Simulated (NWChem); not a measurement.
```json
[
 {"": "A", "SMILES": "[ZnH][SeH]", "formula": "ZnH2Se", "geometry optimised at": "PBE-D3(BJ)/def2-SVP"},
 {"": "B", "SMILES": "F[Si@@H](N)OC", "formula": "CH6FNOSi", "geometry optimised at": "B3LYP/6-31G* (spherical d)"},
 {"": "C", "SMILES": "[SiH3]C=C(F)F", "formula": "C2H4F2Si", "geometry optimised at": "PBE-D3(BJ)/def2-SVP"},
 {"": "D", "SMILES": "FC[Si](F)(Cl)F", "formula": "CH2ClF3Si", "geometry optimised at": "PBE0/def2-SVP"}
]
```

Task: Rank by dipole moment, lowest first, as NWChem gives it at KT2/6-31G*. Flexible species stand in one conformer each, which need not be the lowest.

Result: C (0.59 D), A (1.09 D), D (1.91 D), B (2.41 D)
